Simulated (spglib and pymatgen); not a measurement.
Simulated powder pattern, Co Kα, λ = 1.79026 Å (kinematic, ideal powder, no thermal factors, no anomalous dispersion; the 14 strongest lines at most, above 1 %, up to 2θ = 90°):

| 2θ (°) | I/Imax (%) |
|---|---|
| 17.36 | 32 |
| 20.07 | 25 |
| 28.53 | 96 |
| 35.14 | 100 |
| 40.79 | 78 |
| 45.87 | 18 |
| 50.54 | 37 |
| 53.84 | 9.3 |
| 59.06 | 47 |
| 63.04 | 10 |
| 66.88 | 23 |
| 70.61 | 32 |
| 74.27 | 15 |
| 81.39 | 24 |

Pick the candidate that matches the pattern.
A. MnTlCl3, Pm-3m (No. 221), a = b = c = 5.0693 Å, α = β = γ = 90.00°
B. Na6MnCl8, Fm-3m (No. 225), a = b = c = 11.1248 Å, α = β = γ = 90.00°
C. CsMnCl3, R-3m, hexagonal axes (No. 166), a = b = 7.3072 Å, c = 27.3984 Å, α = β = 90.00°, γ = 120.00°
D. Cs2MnCl6, Fm-3m (No. 225), a = b = c = 10.2733 Å, α = β = γ = 90.00°

D, Cs2MnCl6, Fm-3m (No. 225), a = b = c = 10.2733 Å, α = β = γ = 90.00°

Other candidates: Na6MnCl8, DFT-relaxed, Materials Project mp-27125; MnTlCl3, DFT-relaxed, Materials Project mp-570290; CsMnCl3, DFT-relaxed, Materials Project mp-23336.

Structure: Materials Project mp-1205772, relaxed with DFT. Analysis: spglib and pymatgen, 0.01 Å.
